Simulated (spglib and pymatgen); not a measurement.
```cif
data_Ag10Hg2O12Sb2
_chemical_formula_sum 'Ag10 Hg2 Sb2 O12'
_space_group_name_H-M_alt 'P-31c'
_space_group_IT_number 163
_space_group_name_Hall '-P 3 2c'
_cell_length_a 6.04308
_cell_length_b 6.04308
_cell_length_c 12.55738
_cell_angle_alpha 90.000
_cell_angle_beta 90.000
_cell_angle_gamma 120.000
loop_
_atom_site_label
_atom_site_type_symbol
_atom_site_symmetry_multiplicity
_atom_site_Wyckoff_symbol
_atom_site_fract_x
_atom_site_fract_y
_atom_site_fract_z
_atom_site_occupancy
Ag1 Ag 4 e 0.00000 0.00000 0.12168 1
Ag2 Ag 6 g 0.50000 0.50000 0.50000 1
Hg1 Hg 2 c 0.33333 0.66667 0.25000 1
Sb1 Sb 2 d 0.66667 0.33333 0.25000 1
O1 O 12 i 0.39511 0.04633 0.34214 1
```

Question: Treat the ions as point charges Ag +1, Hg +2, Sb +5, O -2: what are the Madelung potentials and the lattice sum per formula unit?

Answer: Ewald energy -307.83 eV per Ag5HgSbO6 (-29702 kJ/mol). Potentials: Ag (4e) -11.87 V, Ag (6g) -10.18 V, Hg (2c) -21.85 V, Sb (2d) -50.53 V, O (12i) 22.09 V (zero of potential: the cell average). This is the point-charge term alone, without repulsion, polarisation or covalency.

Structure: Materials Project mp-1194068, relaxed with DFT. Worked out with spglib and pymatgen to 0.01 Å.
